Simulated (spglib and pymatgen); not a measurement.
A powder of MnZn₃ is hexagonal.

Simulated powder pattern, Cu Kα, λ = 1.54184 Å (kinematic, ideal powder, no thermal factors, no anomalous dispersion; the 18 strongest lines at most, above 1 %, up to 2θ = 90°):

```tsv
2θ (°)	I/Imax (%)
27.84	1.3
37.97	25
41.51	26
43.49	100
57.51	14
68.59	16
77.11	16
81.18	2.3
83.47	17
84.81	13
```

Task: What lattice and cell parameters give these lines?

Result: Centring P, a = 5.473 Å, b = 5.473 Å, c = 4.351 Å, α = 90.00°, β = 90.00°, γ = 120.00°. Lines: 27.84° (1 0 -1 1), 37.97° (2 0 -2 0), 41.51° (0002), 43.49° (2 0 -2 1), 57.51° (2 0 -2 2), 68.59° (2 2 -4 0), 77.11° (2 0 -2 3), 81.18° (4 0 -4 0), 83.47° (2 2 -4 2), 84.81° (4 0 -4 1). The structure behind the pattern has space group P6₃/mmc (No. 194); the lines alone need not fix it.

The structure is the DFT-relaxed one (GGA, GGA+U or r2SCAN) of Materials Project entry mp-975079. (spglib and pymatgen; tolerance 0.01 Å.)
